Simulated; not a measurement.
## Stack of 1T-PtS2 under 2H-HfBr2, shifted by two thirds of the diagonal in a perpendicular field

What dipole does a perpendicular field induce in the stack of 1T-PtS2 under 2H-HfBr2, shifted by two thirds of the diagonal? A positive field points along +c.

Program: an electronic-structure code. Level of theory: plane-wave DFT, PBE-D3(BJ), built-in PAW. Results are calculated unless marked as measured.

## 1. Set-up

The cell holds 6 atoms: 2 S, 1 Pt, 2 Br and 1 Hf. Cell: a = 3.684 Å, b = 3.684 Å, c = 48.756 Å, α = 90.0°, β = 90.0°, γ = 120.0°. Regions: layer 1: 1T-PtS2, 3 atoms (2 S and 1 Pt); layer 2: 2H-HfBr2, 3 atoms (2 Br and 1 Hf). Vacuum lies along c.

As a file:

```cif
data_structure
_symmetry_space_group_name_H-M 'P 1'
_symmetry_Int_Tables_number 1
_cell_length_a 3.6841
_cell_length_b 3.6841
_cell_length_c 48.7556
_cell_angle_alpha 90.000
_cell_angle_beta 90.000
_cell_angle_gamma 120.000
_cell_volume 573.10
loop_
_atom_site_label
_atom_site_type_symbol
_atom_site_fract_x
_atom_site_fract_y
_atom_site_fract_z
_atom_site_occupancy
S1 S 0.66667 0.33333 0.40918 1
Pt2 Pt 0.00000 0.00000 0.42984 1
S3 S 0.33333 0.66667 0.45049 1
Br4 Br 0.00000 0.00000 0.51408 1
Hf5 Hf 0.66667 0.33333 0.55245 1
Br6 Br 0.00000 0.00000 0.59082 1
```

## 2. Relaxation

The starting cell is a guess, so the in-plane lattice and the atoms are relaxed first, with the slab cut off from its images along the normal.

input.yaml

```yaml
crystal:
  lattice:
    - [3.68415, 0.0, 0.0]
    - [-1.842075, 3.1905674914, 0.0]
    - [0.0, 0.0, 48.7556254481]
  atoms:
    - { symbol: S, position: [0.6666666667, 0.3333333333, 0.409183552] }
    - { symbol: Pt, position: [0.0, 0.0, 0.4298384649] }
    - { symbol: S, position: [0.3333333333, 0.6666666667, 0.4504933778] }
    - { symbol: Br, position: [0.0, 0.0, 0.5140757843] }
    - { symbol: Hf, position: [0.6666666667, 0.3333333333, 0.5524461162] }
    - { symbol: Br, position: [0.0, 0.0, 0.590816448] }
  periodic: [true, true, false]
kpoints:
  mp_grid: { grid: [12, 12, 1] }
hamiltonian:
  xc: pbe
  dispersion: d3bj
scf:
  occupations: { method: fermi_dirac, width: 0.05 }
  convergence: { dr2_threshold: 1.0e-09 }
relax:
  f_tol: 0.004
  max_steps: 90
  cell: {}
output:
  write_potential: true
  write_density: true
  volumetric_format: npy
```

Command:

```sh
$ dft run input.yaml --threads 2 --pin off --max-ram 3072MiB --backend cpu --events-out ev --progress --plain --runs-dir out
```

Numbers of over 12 decimals in the logs are rounded to 6 here.

The log of the run:

```text
Warning: relax.cell: scf.convergence.dr2_threshold = 1e-9 eV is looser than the 1.6875994108e-10 eV advised for a relaxation that steers and ends on the stress (1e-10 eV for each atom of the cell: 6, times the square of relax.cell.stress_2d_tol = 0.05 N/m over 18.9 Å (the atoms' height at the walk's start and 5 Å past either face), 2.652e-2 GPa, over a crystal's default 0.05). What an SCF threshold leaves in a stress goes as its square root, and in the free energy as the threshold itself, and one threshold admits the most on a small cell: [figures from the program's tests cut] Set scf.convergence.dr2_threshold to 1.6875994108e-10 eV or tighter. [rest of the remark cut]
Engine: dft, x86_64-unknown-linux-gnu
Pseudopotentials: kind: paw
Pseudopotential: S, paw, valence charge 6, recommended cutoff 420 eV (normal), S.paw
Pseudopotential: Pt, paw, valence charge 18, recommended cutoff 420 eV (normal), Pt.paw
Pseudopotential: Br, paw, valence charge 7, recommended cutoff 420 eV (normal), Br.paw
Pseudopotential: Hf, paw, valence charge 26, recommended cutoff 420 eV (normal), Hf.paw
Functional definition: PBE
  parameter kappa = 0.804
  parameter beta = 0.066725
  exchange = pbe_x(kappa = kappa, mu = beta*pi^2/3)
  correlation = pbe_c(beta = beta)
Crystal: 6 atoms, lattice volume = 573.099 Å³
Basis set: ecut = 420 eV, 11203 PW (Γ), exchange–correlation on 50×50×720 points (8 copies of the dense FFT grid, shifted against one another)
Bands: 42, of which v1, the nominal top of the filled ones, is band 35 counted from 1 (34 counted from 0)
Symmetry: 6 space group operations
Space group: P3m1 (ITA 156), of the structure as read, at distance tolerance 8.3e-5 Å
k-points: 19 of 144 (time reversal used)
Non-local potential: S, projectors of the file, l = 0: 2, l = 1: 2, l = 2: 2
Non-local potential: Pt, projectors of the file, l = 0: 3, l = 1: 2, l = 2: 2, l = 3: 1
Non-local potential: Br, projectors of the file, l = 0: 2, l = 1: 2, l = 2: 2
Non-local potential: Hf, projectors of the file, l = 0: 3, l = 1: 2, l = 2: 2, l = 3: 3
PAW form: soft (Blöchl's): semilocal exchange-correlation on the pseudo side does not see the compensation charge
PAW one-centre angular grid: S, 110 points (default); XC on 64 Gauss nodes
PAW one-centre angular grid: Pt, 590 points (default); XC on 64 Gauss nodes
PAW one-centre angular grid: Br, 110 points (default); XC on 64 Gauss nodes
PAW one-centre angular grid: Hf, 590 points (default); XC on 64 Gauss nodes
Initial density: superposition of atomic densities (neutral atoms: chi_scale 0, normalization atom), corrected by the library's trained network
Initial wavefunctions: pseudopotential atomic-orbital guess
Functional: x = pbe(κ = 0.804, μ = 0.219515), c = pbe(β = 0.066725)
SCF iter   1: F=—  HF=-35620.495406 eV  |F-HF|=—  |Δ(HF+E_count)|=         —  Δρ=2.25e-3  dr2=1.98e-1  ethr=1.77e-3  ⟨swp⟩=18.1  Hψ=5846  notcnv=0
preconditioner: auto → LDOS  [metal: Δε(μ)=0.084 eV  Ē_g=10.476 eV  σ=0.050 eV  W_gap=0.38  n_scr=28 (ndim 8)  ℏωp=11.4 eV  f_vac=0.746  D(μ)=1.96/eV (n_scr^D=12)  β→1.0]
SCF iter   2: F=—  HF=-35620.498379 eV  |F-HF|=—  |Δ(HF+E_count)|=   2.97e-3  Δρ=1.68e-3  dr2=6.19e-2  ethr=2.84e-4  ⟨swp⟩=4.0  Hψ=1892  notcnv=0  defer=12
SCF iter   3: F=—  HF=-35620.487536 eV  |F-HF|=—  |Δ(HF+E_count)|=   1.08e-2  Δρ=4.35e-4  dr2=8.13e-3  ethr=8.85e-5  ⟨swp⟩=2.9  Hψ=1446  notcnv=0  defer=12
SCF iter   4: F=—  HF=-35620.486566 eV  |F-HF|=—  |Δ(HF+E_count)|=   9.70e-4  Δρ=1.43e-4  dr2=3.77e-4  ethr=1.16e-5  ⟨swp⟩=2.8  Hψ=1488  notcnv=0  defer=12
SCF iter   5: F=—  HF=-35620.486573 eV  |F-HF|=—  |Δ(HF+E_count)|=   7.44e-6  Δρ=5.72e-5  dr2=1.94e-5  ethr=5.38e-7  ⟨swp⟩=3.2  Hψ=1788  notcnv=0  defer=12
SCF iter   6: F=—  HF=-35620.486652 eV  |F-HF|=—  |Δ(HF+E_count)|=   7.86e-5  Δρ=2.04e-5  dr2=5.26e-6  ethr=2.77e-8  ⟨swp⟩=2.9  Hψ=1695  notcnv=0  defer=12
SCF iter   7: F=—  HF=-35620.486720 eV  |F-HF|=—  |Δ(HF+E_count)|=   6.76e-5  Δρ=5.05e-6  dr2=2.70e-7  ethr=7.52e-9  ⟨swp⟩=3.1  Hψ=1576  notcnv=0  defer=12
SCF iter   8: F=—  HF=-35620.486720 eV  |F-HF|=—  |Δ(HF+E_count)|=   7.16e-7  Δρ=1.90e-6  dr2=1.99e-8  ethr=3.85e-10  ⟨swp⟩=3.2  Hψ=1745  notcnv=0  defer=12
SCF iter   9: F=—  HF=-35620.486720 eV  |F-HF|=—  |Δ(HF+E_count)|=   3.45e-8  Δρ=6.55e-7  dr2=5.96e-9  ethr=2.85e-11  ⟨swp⟩=2.9  Hψ=1608  notcnv=0  defer=12
SCF iter  10: F=-35620.486720 eV  HF=-35620.486720 eV  |F-HF|=1.55e-8  |Δ(HF+E_count)|=   1.69e-8  Δρ=2.15e-7  dr2=2.79e-10  ethr=1.43e-12  ⟨swp⟩=10.6  Hψ=7439  notcnv=0
SCF 1 converged in 10 iterations: F = -35620.486720 eV  dr2 = 2.79e-10
  greatest PAW one-centre occupation: 1.000 electrons in one spin orbital (limit 2), on the Pt atom at site 1 (counted from 0), in its partial waves of l = 0
relax step   1: F+E_penalty+E_count = -35620.48672031 eV  Δ(F+E_penalty+E_count) = +0.000e0 eV  max|allowed force component| = 1.897e0 eV/Å  Δτ_max = 0.0000 Å  P = -4.281 N/m  Ω = 573.099 Å³  fix = [c, alpha, beta]  reactions: c -0.000 N/m  (10 SCF iters, accepted)
Crystal: 6 atoms, lattice volume = 550.027 Å³
Basis set: ecut = 420 eV, 10591 PW (Γ), exchange–correlation on 50×50×720 points (8 copies of the dense FFT grid, shifted against one another)
Initial density: handed on by an earlier stage of this run
Initial wavefunctions: those handed on with the density
iter 1 solved again at ethr=4.03e-4 eV; its pass at ethr=3.10e-3 eV (dr2=2.82e-1 eV) is discarded
SCF iter   1: F=—  HF=-35621.119429 eV  |F-HF|=—  |Δ(HF+E_count)|=         —  Δρ=6.08e-3  dr2=2.84e-1  ethr=4.03e-4  ⟨swp⟩=2.1  Hψ=5586  notcnv=0
preconditioner: auto → LDOS  [metal: Δε(μ)=0.099 eV  Ē_g=10.509 eV  σ=0.050 eV  W_gap=0.41  n_scr=30 (ndim 8)  ℏωp=11.6 eV  f_vac=0.744  D(μ)=0.45/eV (n_scr^D=4)  β→1.0]
SCF iter   2: F=—  HF=-35621.221739 eV  |F-HF|=—  |Δ(HF+E_count)|=   1.02e-1  Δρ=5.13e-3  dr2=9.62e-1  ethr=4.03e-4  ⟨swp⟩=5.2  Hψ=2068  notcnv=0  defer=5  recentre
SCF iter   3: F=—  HF=-35621.083269 eV  |F-HF|=—  |Δ(HF+E_count)|=   1.38e-1  Δρ=2.23e-3  dr2=4.61e-2  ethr=4.03e-4  ⟨swp⟩=4.6  Hψ=1912  notcnv=0  defer=15
SCF iter   4: F=—  HF=-35621.078123 eV  |F-HF|=—  |Δ(HF+E_count)|=   5.15e-3  Δρ=3.05e-4  dr2=1.86e-3  ethr=6.58e-5  ⟨swp⟩=2.7  Hψ=1512  notcnv=0  defer=15
SCF iter   5: F=—  HF=-35621.077777 eV  |F-HF|=—  |Δ(HF+E_count)|=   3.46e-4  Δρ=1.11e-4  dr2=1.31e-4  ethr=2.65e-6  ⟨swp⟩=3.0  Hψ=1719  notcnv=0  defer=15
SCF iter   6: F=—  HF=-35621.077791 eV  |F-HF|=—  |Δ(HF+E_count)|=   1.34e-5  Δρ=5.00e-5  dr2=1.13e-5  ethr=1.87e-7  ⟨swp⟩=2.8  Hψ=1591  notcnv=0  defer=15
[...]
SCF iter  10: F=—  HF=-35621.169201 eV  |F-HF|=—  |Δ(HF+E_count)|=   5.36e-8  Δρ=5.70e-7  dr2=2.55e-9  ethr=2.07e-11  ⟨swp⟩=2.8  Hψ=1700  notcnv=0  defer=12
SCF iter  11: F=-35621.169201 eV  HF=-35621.169201 eV  |F-HF|=1.94e-9  |Δ(HF+E_count)|=   3.22e-9  Δρ=1.96e-7  dr2=1.91e-10  ethr=1.43e-12  ⟨swp⟩=12.5  Hψ=6962  notcnv=0
SCF 3 converged in 11 iterations: F = -35621.169201 eV  dr2 = 1.91e-10
relax step   3: F+E_penalty+E_count = -35621.16920073 eV  Δ(F+E_penalty+E_count) = -9.129e-2 eV  max|allowed force component| = 3.393e-1 eV/Å  Δτ_max = 0.1069 Å  P = -0.398 N/m  Ω = 516.851 Å³  energy of the carried Pulay correction = +2.180e-3 eV  fix = [c, alpha, beta]  reactions: c -0.000 N/m  (11 SCF iters, accepted)
[...]
relax step   4: F+E_penalty+E_count = -35621.18990091 eV  Δ(F+E_penalty+E_count) = -2.070e-2 eV  max|allowed force component| = 7.302e-2 eV/Å  Δτ_max = 0.1477 Å  P = +0.142 N/m  Ω = 517.981 Å³  energy of the carried Pulay correction = +2.134e-3 eV  fix = [c, alpha, beta]  reactions: c +0.000 N/m  (11 SCF iters, accepted)
[...]
relax step   5: F+E_penalty+E_count = -35621.19099614 eV  Δ(F+E_penalty+E_count) = -1.095e-3 eV  max|allowed force component| = 1.975e-2 eV/Å  Δτ_max = 0.0370 Å  P = -0.103 N/m  Ω = 519.868 Å³  energy of the carried Pulay correction = +2.057e-3 eV  fix = [c, alpha, beta]  reactions: c -0.000 N/m  (10 SCF iters, accepted)
[...]
relax step   6: F+E_penalty+E_count = -35621.19114718 eV  Δ(F+E_penalty+E_count) = -1.510e-4 eV  max|allowed force component| = 1.515e-2 eV/Å  Δτ_max = 0.0078 Å  P = -0.031 N/m  Ω = 519.081 Å³  energy of the carried Pulay correction = +2.089e-3 eV  fix = [c, alpha, beta]  reactions: c -0.000 N/m  (8 SCF iters, accepted)
[...]
relax step   7: F+E_penalty+E_count = -35621.19116651 eV  Δ(F+E_penalty+E_count) = -1.934e-5 eV  max|allowed force component| = 1.119e-3 eV/Å  Δτ_max = 0.0016 Å  P = +0.007 N/m  Ω = 519.098 Å³  energy of the carried Pulay correction = +2.088e-3 eV  fix = [c, alpha, beta]  reactions: c +0.000 N/m  (7 SCF iters, accepted)
Basis set: ecut = 420 eV, 10069 PW (Γ), exchange–correlation on 48×48×720 points (8 copies of the dense FFT grid, shifted against one another)
Initial wavefunctions: pseudopotential atomic-orbital guess (no wavefunctions were taken with the density)
iter 1 solved again at ethr=1.01e-7 eV; its pass at ethr=3.10e-3 eV (dr2=7.10e-5 eV) is discarded
SCF iter   1: F=—  HF=-35621.189141 eV  |F-HF|=—  |Δ(HF+E_count)|=         —  Δρ=6.87e-5  dr2=3.65e-6  ethr=1.01e-7  ⟨swp⟩=6.6  Hψ=9941  notcnv=0
preconditioner: auto → LDOS  [insulator: Δε(μ)=0.217 eV  Ē_g=10.641 eV  σ=0.050 eV  W_gap=0.77  n_scr=30 (ndim 8)  ℏωp=12.0 eV  f_vac=0.738  D(μ)=0.85/eV (n_scr^D=8)  ε∞_Penn≈2.3  β→1.0]
SCF iter   2: F=—  HF=-35621.189173 eV  |F-HF|=—  |Δ(HF+E_count)|=   3.19e-5  Δρ=2.87e-5  dr2=3.97e-6  ethr=5.21e-9  ⟨swp⟩=3.2  Hψ=1992  notcnv=0
SCF iter   3: F=—  HF=-35621.189168 eV  |F-HF|=—  |Δ(HF+E_count)|=   5.48e-6  Δρ=1.28e-5  dr2=1.64e-6  ethr=5.21e-9  ⟨swp⟩=2.9  Hψ=1636  notcnv=0
SCF iter   4: F=—  HF=-35621.189167 eV  |F-HF|=—  |Δ(HF+E_count)|=   6.08e-7  Δρ=3.32e-6  dr2=2.89e-7  ethr=2.34e-9  ⟨swp⟩=2.9  Hψ=1717  notcnv=0
SCF iter   5: F=—  HF=-35621.189167 eV  |F-HF|=—  |Δ(HF+E_count)|=   5.58e-8  Δρ=1.13e-6  dr2=1.28e-8  ethr=4.12e-10  ⟨swp⟩=3.2  Hψ=1474  notcnv=0
SCF iter   6: F=—  HF=-35621.189167 eV  |F-HF|=—  |Δ(HF+E_count)|=   8.39e-9  Δρ=5.43e-7  dr2=1.47e-9  ethr=1.83e-11  ⟨swp⟩=3.3  Hψ=1908  notcnv=0
SCF iter   7: F=-35621.189167 eV  HF=-35621.189167 eV  |F-HF|=9.09e-10  |Δ(HF+E_count)|=   3.19e-9  Δρ=2.17e-7  dr2=7.82e-11  ethr=1.43e-12  ⟨swp⟩=16.3  Hψ=7213  notcnv=0
SCF 8 converged in 7 iterations: F = -35621.189167 eV  dr2 = 7.82e-11
relax step   8: F+E_penalty+E_count = -35621.18916705 eV  Δ(F+E_penalty+E_count) = +1.999e-3 eV  max|allowed force component| = 1.531e-3 eV/Å  Δτ_max = 0.0000 Å  P = +0.007 N/m  Ω = 519.098 Å³  fix = [c, alpha, beta]  reactions: c +0.000 N/m  stress off target by 6.70e-3 N/m on what of the cell is left free  SCF on the basis re-selected at this cell (its energy is not comparable with the rows above)  (7 SCF iters)
basis re-selected at this cell: Δ(F+E_penalty+E_count) = +1.999e-3 eV, ΔP = -0.001 N/m vs the last step (what re-selecting the basis moved, of the pressure what is left beyond the Pulay correction that the steps carried, after the strain that the cell walked since its last selection, with what the two solves' SCF thresholds leave and, on support functions, any second-order correction that the steps lacked; it is no measure of the basis error at this ecutwfc). The dense FFT grid was sized anew with the basis: this SCF ran on 24×24×360 points, the steps before it on 25×25×360, so part of this shift can come from that change (see relax.cell in the input reference). [rest of the remark cut]
SCF converged after 7 iterations
Free energy (F): -35621.189167 eV
Harris-Foulkes:  -35621.189167 eV  (|F-HF|=9.09e-10)
Internal energy: -35621.180749 eV  (E = F + TS)
E sigma→0 (E₀):  -35621.184958 eV
Entropy (-TS):   -0.008418 eV (-1.403 meV/atom)
Fermi energy:    -4.065886 eV
--- Per-component energies (eV) ---
  E_band       = -1583.453837
  E_kinetic    = 1541.039321
  E_local      = -365336.892536  (includes V_loc(G=0)·N_el)
  E_nonlocal   = -849.004391
  E_hartree    = 181452.720902
  E_xc         = -1284.587147
  E_vxc        = -950.921305  (∫ρ·V_xc dr)
  E_paw        = -22073.023332  (= ΣΔE_a)
  E_vpaw       = 1106.882912  (= ΣTr[D̂ρ^β])
  E_aug_tail   = 0.000193  (compensation charges beyond the density's cutoff)
  E_ewald      = 170930.453715
  E_disp       = -1.887473  (pairwise vdW)
  E_smearing   = -0.008418  (= −TS)
  E_closure    = -0.000000  (closes the sum)
  Σ components = -35621.189167   (vs F -35621.189167, Δ=0.00e0)
--- Forces (eV/Å), atoms counted from 1 ---
  atom   1  S      0.00000000    -0.00000000    -0.00153105
  atom   2  Pt     0.00000000     0.00000000     0.00044103
  atom   3  S      0.00000000     0.00000000     0.00118991
  atom   4  Br     0.00000000    -0.00000000    -0.00021897
  atom   5  Hf     0.00000000    -0.00000000    -0.00014029
  atom   6  Br    -0.00000000    -0.00000000     0.00025943
  max |Σ_I F_I| component: 4.47e-8 eV/Å
--- 2D stress c σ (N/m, compression-positive) ---
        0.006698       0.000000       0.000000
       -0.000000       0.006698       0.000000
        0.000000       0.000000       0.000000
  P = ½ c Tr σ = 0.0067 N/m
--- Band table (eV; the first three rows and the last of 19) ---
  k-point 0: bands = [... 31 lower, -6.5399, -6.0287, -6.0287, -4.5116, -2.6139, -2.6139, -2.5592, -2.5592, ... 3 higher]
  k-point 1: bands = [... 31 lower, -6.4210, -5.9807, -5.8875, -4.5099, -3.0059, -2.7196, -2.6963, -2.5263, ... 3 higher]
  k-point 2: bands = [... 31 lower, -6.1860, -5.9476, -5.8241, -4.6069, -3.7421, -2.9137, -2.8349, -2.3013, ... 3 higher]
  k-point 18: bands = [... 31 lower, -8.1322, -6.5328, -6.4941, -3.9523, -3.6986, -3.6512, -1.7341, -1.6887, ... 3 higher]
  the weakly bound empty levels are not read free of the cell's end (no_gap_told)
--- Relaxed structure (7 steps of the walk, 7 accepted, 1 SCFs on fresh bases) ---
  F+E_penalty+E_count = -35621.18916705 eV   max|allowed force component| = 1.531e-3 eV/Å   (the final SCF, on the basis selected at the relaxed cell)
  cell:  # Å, volume = 519.0980 Å³
    - [3.506283, 0, 0]
    - [-1.753142, 3.036530, 0]
    - [0, 0, 48.7556254481]
  atoms:
    - { symbol: S, position: [0.666667, 0.333333, 0.402660] }
    - { symbol: Pt, position: [-2.835921045830619e-17, -1.2335811384544463e-17, 0.428606] }
    - { symbol: S, position: [0.333333, 0.666667, 0.454423] }
    - { symbol: Br, position: [-2.6648161452764598e-17, -1.2335811384544446e-17, 0.516337] }
    - { symbol: Hf, position: [0.666667, 0.333333, 0.553608] }
    - { symbol: Br, position: [-2.755824841849344e-17, -1.2335811384544446e-17, 0.591219] }
```

Wall time 8.3 min (2 threads of Intel Xeon at 2.50GHz (Skylake/Cascade Lake), shared host); peak memory 0.99 GiB.

Relaxation path:

| step | energy less that of the first step (eV) | largest force component (eV/Å) | volume (Å³) |
| --- | --- | --- | --- |
| 1 | 0.0000 | 1.8966 | 573.10 |
| 2 | -0.5912 | 0.1371 | 550.03 |
| 3 | -0.6825 | 0.3393 | 516.85 |
| 4 | -0.7032 | 0.0730 | 517.98 |
| 5 | -0.7043 | 0.0197 | 519.87 |
| 6 | -0.7044 | 0.0151 | 519.08 |
| 7 | -0.7044 | 0.0011 | 519.10 |
| 8* | -0.7024 | 0.0015 | 519.10 |

Relaxation steps marked * repeat the geometry before them on a plane-wave basis chosen anew for their cell, so energy and pressure can jump there.

Forces are held to the 6 operations that the run works with; a distortion that breaks them can't arise in this run.

```
cell as run  before  after  change
      a (Å)   3.684  3.506  -4.8 %
      b (Å)   3.684  3.506  -4.8 %
```

The atoms that moved most (Å, along periodic axes as changes of fractional coordinates times the final cell, across vacuum about the mean position):

```csv
atom,dx,dy,dz,length
S1,0.000,0.000,-0.318,0.318
S3,0.000,0.000,0.192,0.192
Br4,0.000,0.000,0.110,0.110
Pt2,0.000,0.000,-0.060,0.060
Hf5,0.000,0.000,0.057,0.057
Br6,0.000,0.000,0.020,0.020
```

The relaxed structure:

```cif
data_structure
_symmetry_space_group_name_H-M 'P 1'
_symmetry_Int_Tables_number 1
_cell_length_a 3.5063
_cell_length_b 3.5063
_cell_length_c 48.7556
_cell_angle_alpha 90.000
_cell_angle_beta 90.000
_cell_angle_gamma 120.000
_cell_volume 519.10
loop_
_atom_site_label
_atom_site_type_symbol
_atom_site_fract_x
_atom_site_fract_y
_atom_site_fract_z
_atom_site_occupancy
S1 S 0.66667 0.33333 0.40266 1
Pt2 Pt 0.00000 0.00000 0.42861 1
S3 S 0.33333 0.66667 0.45442 1
Br4 Br 0.00000 0.00000 0.51634 1
Hf5 Hf 0.66667 0.33333 0.55361 1
Br6 Br 0.00000 0.00000 0.59122 1
```

Numbers from this step:

- energy at zero smearing: -35621.1850 eV

The lattice constant a goes from 3.684 to 3.506 Å.

[end of part 1 of 2]

[Logs are printed without paths, hosts, clocks, repeated set-up lines and the standing remarks that a program may print on its own settings, such as how far it seeks lower states.]

[Hosts, paths, dates, database ids (printed as entryN), source tags and the programs' standing remarks are cut or masked in the printed files.]

[Maps of the electrostatic potential energy from the program leave out the sawtooth potential of an applied field or a dipole correction, so their vacuum need not be flat; planar profiles and work functions include it.]
